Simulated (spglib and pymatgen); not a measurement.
## SrLiFeF$_{6}$: one structure

Space group P2₁/c (No. 14); a = 5.3731 Å, b = 8.9229 Å, c = 10.3854 Å, α = 90.00°, β = 92.17°, γ = 90.00°

| atom | site | symmetry | x | y | z |
|---|---|---|---|---|---|
| Li | 4e | 1 | 0.2870 | 0.4212 | 0.2400 |
| Sr | 4e | 1 | 0.7539 | 0.2084 | 0.0034 |
| Fe | 4e | 1 | 0.2167 | 0.0847 | 0.2594 |
| F | 4e | 1 | 0.3930 | 0.2349 | 0.3610 |
| F | 4e | 1 | 0.1170 | 0.2556 | 0.1489 |
| F | 4e | 1 | 0.0845 | 0.5930 | 0.1424 |
| F | 4e | 1 | 0.4921 | 0.0483 | 0.1403 |
| F | 4e | 1 | 0.6255 | 0.4189 | 0.1462 |
| F | 4e | 1 | 0.0064 | 0.9615 | 0.1389 |

Treat the ions as point charges Sr +2, Li +1, Fe +3, F -1: what are the Madelung potentials and the lattice sum per formula unit?

Ewald energy -105.50 eV per SrLiFeF6 (-10179 kJ/mol). Potentials: Li (4e) -13.43 V, Sr (4e) -18.09 V, Fe (4e) -29.64 V, F (4e at 0.393, 0.235, 0.361) 11.98 V, F (4e at 0.117, 0.256, 0.149) 12.16 V, F (4e at 0.085, 0.593, 0.142) 11.94 V, F (4e at 0.492, 0.048, 0.140) 12.17 V, F (4e at 0.625, 0.419, 0.146) 11.90 V, F (4e at 0.006, 0.962, 0.139) 12.31 V (zero of potential: the cell average). This is the point-charge term alone, without repulsion, polarisation or covalency.

The structure is the DFT-relaxed one (GGA, GGA+U or r2SCAN) of Materials Project entry mp-559277. (spglib and pymatgen; tolerance 0.01 Å.)
